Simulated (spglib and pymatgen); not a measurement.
**CdS2O7 in P2₁/c**

Space group P2₁/c (No. 14); a = 5.184 Å, b = 13.001 Å, c = 9.632 Å, α = γ = 90.00°, β = 121.00°

| atom | site | symmetry | x | y | z |
|---|---|---|---|---|---|
| Cd | 4e | 1 | 0.1351 | 0.6542 | 0.3306 |
| S | 4e | 1 | 0.6355 | 0.4777 | 0.3080 |
| S | 4e | 1 | 0.2766 | 0.3179 | 0.0876 |
| O | 4e | 1 | 0.4703 | 0.0582 | 0.1309 |
| O | 4e | 1 | 0.2339 | 0.8909 | 0.0840 |
| O | 4e | 1 | 0.0036 | 0.1725 | 0.4328 |
| O | 4e | 1 | 0.3253 | 0.4365 | 0.1517 |
| O | 4e | 1 | 0.1845 | 0.0137 | 0.2570 |
| O | 4e | 1 | 0.5420 | 0.2917 | 0.0823 |
| O | 4e | 1 | 0.2405 | 0.2593 | 0.2040 |

Problem. Generate every atomic position in the conventional cell.

Solution. 40 atoms, in fractional coordinates:

```
atom       x       y       z
----  ------  ------  ------
Cd    0.1351  0.6542  0.3306
Cd    0.1351  0.8458  0.8306
Cd    0.8649  0.1542  0.1694
Cd    0.8649  0.3458  0.6694
S     0.3645  0.5223  0.6920
S     0.3645  0.9777  0.1920
S     0.6355  0.0223  0.8080
S     0.6355  0.4777  0.3080
S     0.2766  0.1821  0.5876
S     0.2766  0.3179  0.0876
S     0.7234  0.6821  0.9124
S     0.7234  0.8179  0.4124
O     0.4703  0.0582  0.1309
O     0.4703  0.4418  0.6309
O     0.5297  0.5582  0.3691
O     0.5297  0.9418  0.8691
O     0.2339  0.6091  0.5840
O     0.2339  0.8909  0.0840
O     0.7661  0.1091  0.9160
O     0.7661  0.3909  0.4160
O     0.0036  0.1725  0.4328
O     0.0036  0.3275  0.9328
O     0.9964  0.6725  0.0672
O     0.9964  0.8275  0.5672
O     0.3253  0.0635  0.6517
O     0.3253  0.4365  0.1517
O     0.6747  0.5635  0.8483
O     0.6747  0.9365  0.3483
O     0.1845  0.0137  0.2570
O     0.1845  0.4863  0.7570
O     0.8155  0.5137  0.2430
O     0.8155  0.9863  0.7430
O     0.4580  0.7083  0.9177
O     0.4580  0.7917  0.4177
O     0.5420  0.2083  0.5823
O     0.5420  0.2917  0.0823
O     0.2405  0.2407  0.7040
O     0.2405  0.2593  0.2040
O     0.7595  0.7407  0.7960
O     0.7595  0.7593  0.2960
```

The structure is the DFT-relaxed one (GGA, GGA+U or r2SCAN) of Materials Project entry mp-17586. Worked out with spglib and pymatgen to 0.01 Å.
